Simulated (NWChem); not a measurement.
System: CH2FNOSi; SMILES C1O[Si@@H](F)N=1

```xyz
7

F      0.0082     1.7986    -0.4723
Si    -0.0583     0.4560     0.4033
N     -1.1092    -0.8490    -0.1392
C      0.0060    -1.4588    -0.3239
O      1.1304    -0.7183    -0.0693
H     -0.0160     0.8392     1.8262
H      0.1649    -2.5000    -0.6448
```
Atoms are numbered in this order, from 1.

Computed with NWChem. Pople sets run with spherical d functions. The geometry was optimised at PBE0/def2-SVP. Atomic charges in e: unrestrained fits to the electrostatic potential beside Mulliken populations; buried atoms are poorly determined by the fit.

For level B3LYP/def2-SVP:

```yaml
Mulliken F1: -0.30
ESP Si2: 1.23
Mulliken Si2: 0.84
Mulliken N3: -0.34
Mulliken C4: 0.26
Mulliken O5: -0.41
```

Task: Estimate the same quantities for level Hartree-Fock/6-31G*.

Result: The Mulliken F1 is -0.51 and the ESP Si2 is 1.38. The Mulliken Si2 is 1.37 and the Mulliken N3 is -0.65. The Mulliken C4 comes out as 0.44 and the Mulliken O5 is -0.74.
